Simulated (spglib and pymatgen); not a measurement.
```
Gd(SiRh)2
1.0
   -2.02712     2.02712     5.00637
    2.02712    -2.02712     5.00637
    2.02712     2.02712    -5.00637
Gd Si Rh
1 2 2
Cartesian
  0.00000   0.00000   0.00000
  0.00000   0.00000   6.23924
  0.00000   0.00000   3.77350
  0.00000   2.02712   2.50319
  2.02712   0.00000   2.50319
```

Task: Compute the reciprocal basis b1, b2, b3 (a_i·b_j = 2π δ_ij).

Result: rows in 1/Å:
```
0.0000  1.5498  0.6275
1.5498  0.0000  0.6275
1.5498  1.5498  0.0000
```

Zone volume 3.014 Å⁻³.

Task: How many irreducible k-points remain of a Γ-centred 8×8×8 mesh, with time reversal?

Result: 59 of 512.

Coordinates from mp-21240 of the Materials Project (computed, not measured). (spglib and pymatgen; tolerance 0.01 Å.)
